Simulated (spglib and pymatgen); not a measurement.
## Sm(SiNi)2 in I4/mmm

Space group I4/mmm (No. 139); a = 3.997 Å, b = 3.997 Å, c = 9.545 Å, α = 90.00°, β = 90.00°, γ = 90.00°

```json
[
 {"atom": "Sm", "site": "2a", "symmetry": "4/mmm", "x": "0.0000", "y": "0.0000", "z": "0.0000"},
 {"atom": "Si", "site": "4e", "symmetry": "4mm", "x": "0.0000", "y": "0.0000", "z": "0.3702"},
 {"atom": "Ni", "site": "4d", "symmetry": "-4m2", "x": "0.0000", "y": "0.5000", "z": "0.2500"}
]
```

List all atoms of the conventional cell.

10 atoms, in fractional coordinates:

```
atom       x       y       z
----  ------  ------  ------
Sm    0.0000  0.0000  0.0000
Sm    0.5000  0.5000  0.5000
Si    0.0000  0.0000  0.3702
Si    0.0000  0.0000  0.6298
Si    0.5000  0.5000  0.1298
Si    0.5000  0.5000  0.8702
Ni    0.0000  0.5000  0.2500
Ni    0.0000  0.5000  0.7500
Ni    0.5000  0.0000  0.2500
Ni    0.5000  0.0000  0.7500
```

The structure is the DFT-relaxed one (GGA, GGA+U or r2SCAN) of Materials Project entry mp-3939. Worked out with spglib and pymatgen to 0.01 Å.
